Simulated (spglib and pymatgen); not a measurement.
```cif
data_Dy20Ge8Sb8
_chemical_formula_sum 'Dy20 Ge8 Sb8'
_space_group_name_H-M_alt 'Cmce'
_space_group_IT_number 64
_space_group_name_Hall '-C 2ac 2'
_cell_length_a 15.07077
_cell_length_b 7.90778
_cell_length_c 7.92803
_cell_angle_alpha 90.000
_cell_angle_beta 90.000
_cell_angle_gamma 90.000
loop_
_atom_site_label
_atom_site_type_symbol
_atom_site_symmetry_multiplicity
_atom_site_Wyckoff_symbol
_atom_site_fract_x
_atom_site_fract_y
_atom_site_fract_z
_atom_site_occupancy
Dy1 Dy 16 g 0.12638 0.33787 0.16150 1
Dy2 Dy 4 a 0.00000 0.00000 0.00000 1
Ge1 Ge 8 f 0.00000 0.14179 0.35940 1
Sb1 Sb 8 d 0.20421 0.00000 0.00000 1
```

### Question
How many optical modes are there at Γ, of which symmetry, and which show in IR and Raman spectra?

### Answer
Point group mmm, 18 atoms in the primitive cell, 54 modes. Γ = 6Ag + 6B1g + 6B2g + 6B3g + 6Au + 9B1u + 9B2u + 6B3u. Acoustic: B1u + B2u + B3u. IR active: 8B1u + 8B2u + 5B3u. Raman active: 6Ag + 6B1g + 6B2g + 6B3g. Silent: 6Au. (Labels as in phonopy's character tables, standard setting.)

Structure: Materials Project mp-1212911, relaxed with DFT. (spglib and pymatgen; tolerance 0.01 Å.)
